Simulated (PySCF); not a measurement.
Gas-phase reaction: 5 (CH3)2S = 5 SH + CH + 3 C3H8

Method: PySCF energies (xtb for GFN2) plus ideal-gas RRHO corrections (1 bar). † marks an energy on the PBE0/def2-TZVP geometry and frequencies; other levels use their own. Open shells (unrestricted): SH (multiplicity 2, electronic degeneracy 4), CH (multiplicity 2, electronic degeneracy 4); the rest are closed-shell singlets. GFN2 has no spin-polarisation term. Spin-orbit splitting is ignored; it lowers the true energy and changes the entropy of SH, CH. B3LYP is the form with VWN-RPA correlation. The harmonic model lacks anharmonicity and excited electronic states, which grow with temperature; levels with a mode under 35 cm⁻¹ are left out. Internal rotation in (CH3)2S, C3H8 is treated as a harmonic vibration of one conformer, which makes the entropy rough. Warning, spin contamination: CH (B3LYP/def2-TZVP†, BLYP/def2-TZVP†, M06-2X/def2-TZVP†, PBE/def2-SVP, PBE0/def2-QZVP†, PBE0/def2-SVP†, PBE0/def2-TZVP, r2SCAN/def2-TZVP†, LDA/def2-TZVP†, ωB97X-V/def2-TZVP†).

```json
[
 {"level": "B3LYP/def2-TZVP†", "ΔE electronic, kJ": "1175", "ΔH°(298 K), kJ": "1113", "ΔS°(298 K), J/K": "563", "ΔG°(1800 K), kJ": "111"},
 {"level": "BLYP/def2-TZVP†", "ΔE electronic, kJ": "1172", "ΔH°(298 K), kJ": "1110", "ΔS°(298 K), J/K": "563", "ΔG°(1800 K), kJ": "108"},
 {"level": "GFN2-xTB", "ΔE electronic, kJ": "1208", "ΔH°(298 K), kJ": "1152", "ΔS°(298 K), J/K": "546", "ΔG°(1800 K), kJ": "192"},
 {"level": "M06-2X/def2-TZVP†", "ΔE electronic, kJ": "1274", "ΔH°(298 K), kJ": "1212", "ΔS°(298 K), J/K": "563", "ΔG°(1800 K), kJ": "210"},
 {"level": "PBE/def2-SVP", "ΔE electronic, kJ": "1274", "ΔH°(298 K), kJ": "1216", "ΔS°(298 K), J/K": "558", "ΔG°(1800 K), kJ": "227"},
 {"level": "PBE0/def2-QZVP†", "ΔE electronic, kJ": "1270", "ΔH°(298 K), kJ": "1208", "ΔS°(298 K), J/K": "563", "ΔG°(1800 K), kJ": "206"},
 {"level": "PBE0/def2-SVP†", "ΔE electronic, kJ": "1215", "ΔH°(298 K), kJ": "1152", "ΔS°(298 K), J/K": "563", "ΔG°(1800 K), kJ": "150"},
 {"level": "PBE0/def2-TZVP", "ΔE electronic, kJ": "1272", "ΔH°(298 K), kJ": "1209", "ΔS°(298 K), J/K": "563", "ΔG°(1800 K), kJ": "207"},
 {"level": "r2SCAN/def2-TZVP†", "ΔE electronic, kJ": "1255", "ΔH°(298 K), kJ": "1193", "ΔS°(298 K), J/K": "563", "ΔG°(1800 K), kJ": "191"},
 {"level": "LDA/def2-TZVP†", "ΔE electronic, kJ": "1567", "ΔH°(298 K), kJ": "1505", "ΔS°(298 K), J/K": "563", "ΔG°(1800 K), kJ": "503"},
 {"level": "ωB97X-V/def2-TZVP†", "ΔE electronic, kJ": "1268", "ΔH°(298 K), kJ": "1206", "ΔS°(298 K), J/K": "563", "ΔG°(1800 K), kJ": "204"}
]
```
ΔH° is lowest at BLYP/def2-TZVP† and highest at LDA/def2-TZVP†. No reference value is set beside these.
